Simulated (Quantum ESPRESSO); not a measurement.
Field gradients of Ba2NCl from a PBE PAW density (pw.x of a modified build of Quantum ESPRESSO, JTH datasets) with the all-electron reconstruction of Petrilli and co-workers, 25 Ha, k-mesh 6×6×6 through Γ:

```
Ba2ClN
1.0
    2.06613     1.19288     7.64794
   -2.06613     1.19288     7.64794
    0.00000    -2.38576     7.64794
Ba N Cl
2 1 1
Direct
  0.23145   0.23145   0.23145
  0.76855   0.76855   0.76855
  0.50000   0.50000   0.50000
  0.00000   0.00000   0.00000
```
Geometry: a computed entry of the Materials Project; it was not checked against measured cells. It is Ba2NCl in R-3m; whether this form has been observed was not checked. Stability against distortions was not tested.

Vzz is the sum of three terms, each taken along its main axis: the smooth valence density, the ions (nucleus and frozen core) with the augmentation charges of all other spheres, and the all-electron minus smooth density in the atom's own sphere. The split hangs on the datasets.  Cores are frozen. Against all-electron runs on small test molecules, this scheme's |Vzz| missed by under 1 % on N, −3 to −9 % on Cl. Ba had no test against all-electron runs. Spin–orbit coupling is left out, a limit on Ba.

| site | smooth valence density | ions and other spheres | own sphere | Vzz (a.u.) |
|---|---|---|---|---|
| Ba (atoms 1, 2) | 0.012 | -0.015 | ___ | ___ |
| N (atom 3) | 0.148 | -0.117 | ___ | ___ |
| Cl (atom 4) | -0.102 | 0.114 | ___ | ___ |

Question: What belongs in the gaps?

Answer: 
- Ba (atoms 1, 2), own sphere: 0.032
- Ba (atoms 1, 2), Vzz (a.u.): 0.030
- N (atom 3), own sphere: 0.040
- N (atom 3), Vzz (a.u.): 0.071
- Cl (atom 4), own sphere: 0.157
- Cl (atom 4), Vzz (a.u.): 0.169
